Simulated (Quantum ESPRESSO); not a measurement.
Output of a Quantum ESPRESSO run (abridged):

```
     file Pd.pbe-n-kjpaw_psl.1.0.0.UPF: wavefunction(s)  5S 4D renormalized
     Message from routine setup:
     using ibrav=0 with symmetry is DISCOURAGED, use correct ibrav instead
     G-vector sticks info
     --------------------
     sticks:   dense  smooth     PW     G-vecs:    dense   smooth      PW
     Sum         913     301    109                17933     3479     725

     bravais-lattice index     =            0
     lattice parameter (alat)  =       5.2136  a.u.
     unit-cell volume          =     100.2047 (a.u.)^3
     number of atoms/cell      =            1
     number of atomic types    =            1
     number of electrons       =        10.00
     number of Kohn-Sham states=            9
     kinetic-energy cutoff     =      40.0000  Ry
     charge density cutoff     =     480.0000  Ry
     scf convergence threshold =      1.0E-10
     mixing beta               =       0.7000
     number of iterations used =            8  plain     mixing
     Exchange-correlation= SLA  PW   PBX  PBC
                           (   1   4   3   4   0   0   0)

     crystal axes: (cart. coord. in units of alat)
               a(1) = (   0.000000   0.707107   0.707107 )
               a(2) = (   0.707107   0.000000   0.707107 )
               a(3) = (   0.707107   0.707107   0.000000 )

     reciprocal axes: (cart. coord. in units 2 pi/alat)
               b(1) = ( -0.707107  0.707107  0.707107 )
               b(2) = (  0.707107 -0.707107  0.707107 )
               b(3) = (  0.707107  0.707107 -0.707107 )

     ./Pd.pbe-n-kjpaw_psl.1.0.0.UPF
     Pseudo is Projector augmented-wave + core cor, Zval = 10.0
     Shape of augmentation charge: PSQ
     Using radial grid of 1235 points,  6 beta functions with:
     Q(r) pseudized with 0 coefficients

     atomic species   valence    mass     pseudopotential
     Pd               10.00   106.42000     Pd( 1.00)

     48 Sym. Ops., with inversion, found

   Cartesian axes

     site n.     atom                  positions (alat units)
         1        Pd     tau(   1) = (   0.0000000   0.0000000   0.0000000  )

   Crystallographic axes

     site n.     atom                  positions (cryst. coord.)
         1        Pd     tau(   1) = (  0.0000000  0.0000000  0.0000000  )

     number of k points=   104  Fermi-Dirac smearing, width (Ry)=  0.0073
                       cart. coord. in units 2pi/alat
        k(    1) = (   0.0000000   0.0000000   0.0000000), wk =   0.0007289
        k(    2) = (   0.0505076   0.0505076  -0.0505076), wk =   0.0058309
        k(    3) = (   0.1010153   0.1010153  -0.1010153), wk =   0.0058309
   [... 101 lines left out ...]

     Dense  grid:    17933 G-vectors     FFT dimensions: (  40,  40,  40)

     Smooth grid:     3479 G-vectors     FFT dimensions: (  24,  24,  24)

     Initial potential from superposition of free atoms

     starting charge       9.9994, renormalised to      10.0000

     Self-consistent Calculation

     iteration #  1     ecut=    40.00 Ry     beta= 0.70
     Davidson diagonalization with overlap

---- Real-time Memory Report at c_bands before calling an iterative solver
           100 MiB given to the printing process from OS
            26 MiB allocation reported by mallinfo(arena+hblkhd)
------------------
     ethr =  1.00E-02,  avg # of iterations =  4.7

     Threshold (ethr) on eigenvalues was too large:
     Diagonalizing with lowered threshold

     Davidson diagonalization with overlap

---- Real-time Memory Report at c_bands before calling an iterative solver
           108 MiB given to the printing process from OS
            30 MiB allocation reported by mallinfo(arena+hblkhd)
------------------
     ethr =  5.85E-04,  avg # of iterations =  1.3

     total energy              =    -331.04701048 Ry
     estimated scf accuracy    <       0.06144223 Ry

     iteration #  2     ecut=    40.00 Ry     beta= 0.70
     Davidson diagonalization with overlap

---- Real-time Memory Report at c_bands before calling an iterative solver
           109 MiB given to the printing process from OS
            32 MiB allocation reported by mallinfo(arena+hblkhd)
------------------
     ethr =  6.14E-04,  avg # of iterations =  2.0

     total energy              =    -331.06285649 Ry
     estimated scf accuracy    <       0.04699289 Ry

     iteration #  3     ecut=    40.00 Ry     beta= 0.70
     Davidson diagonalization with overlap

---- Real-time Memory Report at c_bands before calling an iterative solver
           110 MiB given to the printing process from OS
            32 MiB allocation reported by mallinfo(arena+hblkhd)
------------------
     ethr =  4.70E-04,  avg # of iterations =  1.7

     total energy              =    -331.07292396 Ry
     estimated scf accuracy    <       0.00011834 Ry

   [... 2 blocks of this kind left out ...]

     iteration #  6     ecut=    40.00 Ry     beta= 0.70
     Davidson diagonalization with overlap

---- Real-time Memory Report at c_bands before calling an iterative solver
           110 MiB given to the printing process from OS
            32 MiB allocation reported by mallinfo(arena+hblkhd)
------------------
     ethr =  9.34E-10,  avg # of iterations =  1.8

     total energy              =    -331.07297495 Ry
     estimated scf accuracy    <          8.6E-10 Ry

     iteration #  7     ecut=    40.00 Ry     beta= 0.70
     Davidson diagonalization with overlap

---- Real-time Memory Report at c_bands before calling an iterative solver
           110 MiB given to the printing process from OS
            32 MiB allocation reported by mallinfo(arena+hblkhd)
------------------
     ethr =  8.57E-12,  avg # of iterations =  3.0

     End of self-consistent calculation

          k = 0.0000 0.0000 0.0000 (   411 PWs)   bands (ev):

     7.1290  11.4242  11.4242  11.4242  13.0147  13.0147  32.4201  37.0486
    37.0486

     occupation numbers
     1.0000   1.0000   1.0000   1.0000   1.0000   1.0000   0.0000   0.0000
     0.0000

          k = 0.0505 0.0505-0.0505 (   423 PWs)   bands (ev):

     7.3123  11.3603  11.4872  11.4872  12.9854  12.9854  32.5671  35.6928
    37.2079

     occupation numbers
     1.0000   1.0000   1.0000   1.0000   1.0000   1.0000   0.0000   0.0000
     0.0000

   [... 102 blocks of this kind left out ...]

     the Fermi energy is    14.2557 ev

!    total energy              =    -331.07297495 Ry
     estimated scf accuracy    <          5.4E-11 Ry
     smearing contrib. (-TS)   =      -0.00514605 Ry
     internal energy E=F+TS    =    -331.06782890 Ry

     The total energy is F=E-TS. E is the sum of the following terms:
     one-electron contribution =      10.96360003 Ry
     hartree contribution      =       7.74722595 Ry
     xc contribution           =     -21.65062685 Ry
     ewald contribution        =     -62.18374503 Ry
     one-center paw contrib.   =    -265.94428300 Ry
      -> PAW hartree energy AE =      60.41779383 Ry
      -> PAW hartree energy PS =     -60.24127785 Ry
      -> PAW xc energy AE      =    -287.85174163 Ry
      -> PAW xc energy PS      =      21.73094265 Ry
      -> total E_H with PAW    =       7.92374193 Ry
      -> total E_XC with PAW   =    -287.77142583 Ry

     convergence has been achieved in   7 iterations

     Forces acting on atoms (cartesian axes, Ry/au):

     atom    1 type  1   force =     0.00000000    0.00000000    0.00000000

     Total force =     0.000000     Total SCF correction =     0.000000

          total   stress  (Ry/bohr**3)                   (kbar)     P=       57.15
   0.00038852  -0.00000000  -0.00000000           57.15       -0.00       -0.00
  -0.00000000   0.00038852  -0.00000000           -0.00       57.15       -0.00
  -0.00000000  -0.00000000   0.00038852           -0.00       -0.00       57.15

   JOB DONE.
```

Question: What input produced this log?

Answer: Other spellings and defaults could give the same log, and not every line can be read from it. The input that was run (DFT, PBE, plane waves, PSlibrary PAW (PBE) pseudopotentials):

```fortran
&CONTROL
    calculation = 'scf'
    outdir = './work'
    pseudo_dir = './'
    verbosity = 'high'
    tprnfor = .true.
    tstress = .true.
/
&SYSTEM
    ibrav = 0
    nat = 1
    ntyp = 1
    ecutwfc = 40
    ecutrho = 480
    occupations = 'smearing'
    smearing = 'fermi-dirac'
    degauss = 0.0073499
/
&ELECTRONS
    conv_thr = 1.0d-10
    mixing_beta = 0.7
/
ATOMIC_SPECIES
Pd   106.4200  Pd.pbe-n-kjpaw_psl.1.0.0.UPF
ATOMIC_POSITIONS {angstrom}
Pd    0.0000000000    0.0000000000    0.0000000000
K_POINTS {automatic}
14 14 14  0 0 0
CELL_PARAMETERS {bohr}
   0.0000000000     3.6865438643     3.6865438643
   3.6865438643     0.0000000000     3.6865438643
   3.6865438643     3.6865438643     0.0000000000
```

The starting cell has typed, rounded lattice constants, without a prior relaxation at this level. Its lattice was rescaled by up to half a per cent. Spin polarisation is off. With a pressure of about 6 GPa the cell is away from its equilibrium volume at this level.
